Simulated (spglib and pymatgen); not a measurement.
This cell was written in a non-standard basis with a shifted origin.

```xyz
9
Lattice="-5.7410 4.3673 -1.1498 -8.0311 2.1772 1.9659 -0.7095 6.1826 3.8245" Properties=species:S:1:pos:R:3 pbc="T T T"
Ag    -7.3986     7.4162     3.1161
Ag    -8.4630     5.4465     0.9492
Ag   -10.0516     8.0447     1.6079
Sn    -6.4876     3.4525     0.9995
Sn    -1.7517     3.6969     1.4830
Sn    -5.0469     6.1184     3.9324
Tm    -3.9166     2.9158    -0.6573
Tm    -5.0225     6.1851     0.8279
Tm    -2.0569     6.3571     3.1286
```

### Question
What is the symmetry of this crystal? Give space group, standard cell and sites.

### Answer
Hexagonal, point group -6m2, Pearson symbol hP9; the primitive cell holds 9 atoms. Sites, in one of the equivalent choices of origin:

Space group P-62m (No. 189); a = b = 7.304 Å, c = 4.444 Å, α = β = 90.00°, γ = 120.00°

```json
[
 {"atom": "Tm", "site": "3f", "symmetry": "m2m", "x": "0.0000", "y": "0.4303", "z": "0.0000"},
 {"atom": "Ag", "site": "3g", "symmetry": "m2m", "x": "0.2463", "y": "0.2463", "z": "0.5000"},
 {"atom": "Sn", "site": "2d", "symmetry": "-6..", "x": "0.3333", "y": "0.6667", "z": "0.5000"},
 {"atom": "Sn", "site": "1a", "symmetry": "-62m", "x": "0.0000", "y": "0.0000", "z": "0.0000"}
]
```

Coordinates from mp-2990 of the Materials Project (computed, not measured). (spglib and pymatgen; tolerance 0.01 Å.)
